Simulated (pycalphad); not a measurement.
An equivalent pycalphad script:

```python
from pycalphad import Database, equilibrium, calculate, variables as v
import numpy as np
db = Database('COST507.tdb')
comps = ['AL', 'SN', 'VA']
phases = ['BCT_A5', 'FCC_A1', 'LIQUID']
eq = equilibrium(db, comps, phases, {v.X('SN'): 0.618, v.T: np.arange(1600, 349, -40), v.P: 101325, v.N: 1}, output=['HM', 'SM'])
```

Source of the numbers: pycalphad with the COST 507 light-alloy database (1999); pressure 1 atm. The data set is of 1999 and partly superseded. Amounts are mole fractions of atoms.

Results at three of the temperatures:

```
T = 1560.00 K, P = 101325 Pa, N = 1 mol of atoms
G = -122177 J/mol, H = 48899 J/mol, S = 109.66 J/(mol K)  (SER reference)
chemical potentials (J/mol): Al -96999, Sn -137741
phase             fraction      x(Al)      x(Sn)
LIQUID              1.0000     0.3820     0.6180
```

```
T = 1120.00 K, P = 101325 Pa, N = 1 mol of atoms
G = -75971 J/mol, H = 35827 J/mol, S = 99.82 J/(mol K)  (SER reference)
chemical potentials (J/mol): Al -56148, Sn -88225
phase             fraction      x(Al)      x(Sn)
LIQUID              1.0000     0.3820     0.6180
```

```
T = 920.00 K, P = 101325 Pa, N = 1 mol of atoms
G = -56573 J/mol, H = 29885 J/mol, S = 93.98 J/(mol K)  (SER reference)
chemical potentials (J/mol): Al -39293, Sn -67254
phase             fraction      x(Al)      x(Sn)
LIQUID              1.0000     0.3820     0.6180
```

Changes of the phase set, refined by bisection:

```
T (K)  phases above    phases below
-----  ------------  --------------
816.8        liquid    fcc + liquid
502.4  fcc + liquid  bct (Sn) + fcc
```
